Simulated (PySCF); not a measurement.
A series of substituents X on one scaffold: allenyl-X. Gas-phase values, no solvent. One relaxed conformer stands for each flexible species; it need not be the lowest. Strings in code marks are SMILES.

Calculation: ωB97X-D3(BJ)/def2-TZVP // PBE0-D3(BJ)/def2-TZVP in PySCF 2.14.0. Excitations are Tamm–Dancoff values on a coarser integration grid. The basis has no diffuse functions, so Rydberg states are missing or too high.

A: X = methylamino
B: X = vinyl (`C=C=CC=C`)
C: X = formyl (`C=C=CC=O`)
D: X = thioformyl
E: X = boryl

Which member has the lowest brightest of the four lowest singlets (TDA)?

D (5.32 eV); next is E (6.28 eV).
